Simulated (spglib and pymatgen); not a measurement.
An unreduced description of a crystal follows.

```yaml
crystal:
  lattice:
    - [-10.06859, 0.00000, 7.44533]
    - [5.03430, 7.16104, 7.44533]
    - [5.03430, 7.16104, 0.00000]
  atoms:
    - { symbol: B, position: [0.71344, 0.41174, 0.56929] }
    - { symbol: B, position: [0.45244, 0.17274, 0.80829] }
    - { symbol: B, position: [0.67264, 0.98374, 0.57289] }
    - { symbol: B, position: [0.09704, 0.49694, 0.90849] }
    - { symbol: B, position: [0.06884, 0.02514, 0.53149] }
    - { symbol: B, position: [0.49324, 0.66314, 0.74229] }
    - { symbol: Cl, position: [0.03104, 0.34414, 0.53309] }
    - { symbol: Cl, position: [0.13484, 0.74034, 0.34449] }
    - { symbol: Eu, position: [0.82264, 0.24124, 0.48459] }
    - { symbol: Eu, position: [0.84434, 0.78084, 0.20019] }
    - { symbol: Eu, position: [0.44504, 0.93014, 0.77509] }
    - { symbol: Eu, position: [0.34324, 0.22064, 0.01559] }
    - { symbol: Eu, position: [0.32154, 0.80364, 0.17739] }
    - { symbol: Eu, position: [0.44754, 0.42764, 0.28259] }
    - { symbol: Eu, position: [0.07784, 0.10864, 0.12759] }
    - { symbol: Eu, position: [0.08804, 0.59844, 0.12739] }
    - { symbol: Eu, position: [0.72084, 0.15434, 0.10249] }
    - { symbol: Eu, position: [0.71834, 0.65684, 0.59499] }
    - { symbol: O, position: [0.11094, 0.39714, 0.87809] }
    - { symbol: O, position: [0.05494, 0.95314, 0.73369] }
    - { symbol: O, position: [0.59184, 0.03334, 0.94769] }
    - { symbol: O, position: [0.77974, 0.50824, 0.47319] }
    - { symbol: O, position: [0.94304, 0.68974, 0.67369] }
    - { symbol: O, position: [0.38614, 0.40184, 0.57879] }
    - { symbol: O, position: [0.60524, 0.51234, 0.85109] }
    - { symbol: O, position: [0.23494, 0.40294, 0.17649] }
    - { symbol: O, position: [0.57404, 0.55114, 0.42989] }
    - { symbol: O, position: [0.77934, 0.18304, 0.79759] }
    - { symbol: O, position: [0.81674, 0.92554, 0.76129] }
    - { symbol: O, position: [0.93094, 0.20694, 0.17569] }
    - { symbol: O, position: [0.63654, 0.97594, 0.40669] }
    - { symbol: O, position: [0.38654, 0.07584, 0.90559] }
    - { symbol: O, position: [0.22284, 0.90994, 0.68869] }
    - { symbol: O, position: [0.56064, 0.05694, 0.54169] }
    - { symbol: O, position: [0.52934, 0.58314, 0.99629] }
    - { symbol: O, position: [0.34914, 0.89314, 0.38209] }
```

Task: What is the symmetry of this crystal? Give space group, standard cell and sites.

Result: Orthorhombic, point group 222, Pearson symbol oS72; the primitive cell holds 36 atoms. Sites, in one of the equivalent choices of origin:

Space group C222₁ (No. 20); a = 10.0686 Å, b = 14.3221 Å, c = 7.4453 Å, α = 90.00°, β = 90.00°, γ = 90.00°

```
atom  site  symmetry       x       y       z
----  ----  --------  ------  ------  ------
Eu      4a       2..  0.2386  0.0000  0.0000
Eu      8c         1  0.3673  0.3724  0.0613
Eu      4b       .2.  0.0000  0.3646  0.2500
Eu      4b       .2.  0.0000  0.6379  0.2500
B       8c         1  0.1981  0.7878  0.0312
B       4a       2..  0.6305  0.0000  0.0000
Cl      4b       .2.  0.0000  0.0519  0.2500
O       4a       2..  0.4911  0.0000  0.0000
O       8c         1  0.3311  0.1912  0.0076
O       8c         1  0.1472  0.2992  0.0127
O       8c         1  0.1966  0.4998  0.1628
O       8c         1  0.1191  0.8529  0.1171
```

Coordinates from mp-1202692 of the Materials Project (computed, not measured). Analysis: spglib and pymatgen, 0.01 Å.
